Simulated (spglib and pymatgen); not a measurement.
```cif
data_Dy12P24Pd80
_chemical_formula_sum 'Dy12 P24 Pd80'
_space_group_name_H-M_alt 'Fm-3m'
_space_group_IT_number 225
_space_group_name_Hall '-F 4 2 3'
_cell_length_a 12.18628
_cell_length_b 12.18628
_cell_length_c 12.18628
_cell_angle_alpha 90.000
_cell_angle_beta 90.000
_cell_angle_gamma 90.000
loop_
_atom_site_label
_atom_site_type_symbol
_atom_site_symmetry_multiplicity
_atom_site_Wyckoff_symbol
_atom_site_fract_x
_atom_site_fract_y
_atom_site_fract_z
_atom_site_occupancy
Dy1 Dy 8 c 0.25000 0.25000 0.25000 1
Dy2 Dy 4 b 0.50000 0.50000 0.50000 1
P1 P 24 e 0.00000 0.00000 0.23698 1
Pd1 Pd 32 f 0.11574 0.11574 0.11574 1
Pd2 Pd 48 i 0.17270 0.17270 0.50000 1
```

### Question
How many optical modes are there at Γ, of which symmetry, and which show in IR and Raman spectra?

### Answer
Point group m-3m, 29 atoms in the primitive cell, 87 modes. Γ = 3A1g + A2g + 4Eg + 4T1g + 6T2g + 2A2u + 2Eu + 9T1u + 4T2u. Acoustic: T1u. IR active: 8T1u. Raman active: 3A1g + 4Eg + 6T2g. Silent: A2g + 4T1g + 2A2u + 2Eu + 4T2u. (Labels as in phonopy's character tables, standard setting.)

The structure is the DFT-relaxed one (GGA, GGA+U or r2SCAN) of Materials Project entry mp-1213204. Worked out with spglib and pymatgen to 0.01 Å.
